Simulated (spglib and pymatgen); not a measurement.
Na₉Sm(SiSe₃)₄: monoclinic, a = 15.4705 Å, b = 12.2221 Å, c = 7.0711 Å, α = 90.00°, β = 98.64°, γ = 90.00°.

Task: Give the spacings of the planes (3 -1 1) and (312) and the angle between them.

Result: d(3 -1 1) = 3.675 Å, d(312) = 2.636 Å, angle between normals 34.2°; both lie in the zone [-1 -1 2].

Task: Compute d for (2 0 -1) and (2 3 -2) and their interplanar angle.

Result: d(2 0 -1) = 5.595 Å, d(2 3 -2) = 2.600 Å, angle between normals 43.8°; both lie in the zone [326].

Task: Give the spacings of the planes (2 2 -1) and (-1 2 -1) and the angle between them.

Result: d(2 2 -1) = 4.127 Å, d(-1 2 -1) = 4.291 Å, angle between normals 48.7°; both lie in the zone [012].

The structure is the DFT-relaxed one (GGA, GGA+U or r2SCAN) of Materials Project entry mp-1220844. Worked out with spglib and pymatgen to 0.01 Å.
